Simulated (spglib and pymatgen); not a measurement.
Dy(SiRh)2 in I4/mmm

Space group I4/mmm (No. 139); a = b = 4.037 Å, c = 9.939 Å, α = β = γ = 90.00°

```tsv
atom	site	symmetry	x	y	z
Dy	2a	4/mmm	0.0000	0.0000	0.0000
Si	4e	4mm	0.0000	0.0000	0.3780
Rh	4d	-4m2	0.0000	0.5000	0.2500
```

**Question.** Generate every atomic position in the conventional cell.

**Answer.** 10 atoms, in fractional coordinates:

```
atom       x       y       z
----  ------  ------  ------
Dy    0.0000  0.0000  0.0000
Dy    0.5000  0.5000  0.5000
Si    0.0000  0.0000  0.3780
Si    0.0000  0.0000  0.6220
Si    0.5000  0.5000  0.1220
Si    0.5000  0.5000  0.8780
Rh    0.0000  0.5000  0.2500
Rh    0.0000  0.5000  0.7500
Rh    0.5000  0.0000  0.2500
Rh    0.5000  0.0000  0.7500
```

Structure: Materials Project mp-2893, relaxed with DFT. By spglib and pymatgen, symprec 0.01 Å.
